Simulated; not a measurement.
Space group Fm-3m (No. 225); a = b = c = 4.843 Å, α = β = γ = 90.00°

```csv
atom,site,symmetry,x,y,z
Si,4a,m-3m,0.0000,0.0000,0.0000
Mn,4b,m-3m,0.5000,0.5000,0.5000
```

Question: Generate every atomic position in the conventional cell.

Answer: 8 atoms, in fractional coordinates:

```
atom       x       y       z
----  ------  ------  ------
Si    0.0000  0.0000  0.0000
Si    0.0000  0.5000  0.5000
Si    0.5000  0.0000  0.5000
Si    0.5000  0.5000  0.0000
Mn    0.0000  0.0000  0.5000
Mn    0.0000  0.5000  0.0000
Mn    0.5000  0.0000  0.0000
Mn    0.5000  0.5000  0.5000
```

The structure was relaxed: PBE, magnetic, in a state not proven the lowest, no dispersion term. These elements were put into this structure type; it need not be a real phase. Analysis: spglib and pymatgen, 0.01 Å.
